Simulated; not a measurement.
Species: AlH₂, charge 0, multiplicity 2. 
Geometry from a B3LYP-D3(BJ)/def2-TZVP optimisation:
```xyz
3

Al     0.0874     0.0163     0.0646
H     -0.3521    -1.4588    -0.3706
H     -0.7845     1.2463    -0.4697
```
Charge 0, spin multiplicity 2.

Basis-set convergence of Hartree-Fock and CCSD correlation energies (hartree) with the program. Correlated levels leave the core frozen unless marked. UHF or UKS for open shells. Spin-orbit coupling is left out. No relativistic terms.

```csv
basis,functions,E(HF),"E(corr, CCSD)"
def2-SVP,28,-242.94677,-0.07304
def2-TZVPP,70,-243.03321,-0.08676
def2-QZVPP,130,-243.04051,-0.09020
```

Extrapolating the two largest sets (X = 3 and 4) as X^-3: E(corr) = (64·(-0.09020) - 27·(-0.08676))/37 = -0.0927 Eh, an estimate of the basis-set limit. The largest set recovers 97.3 % of it, the smallest 78.8 %.
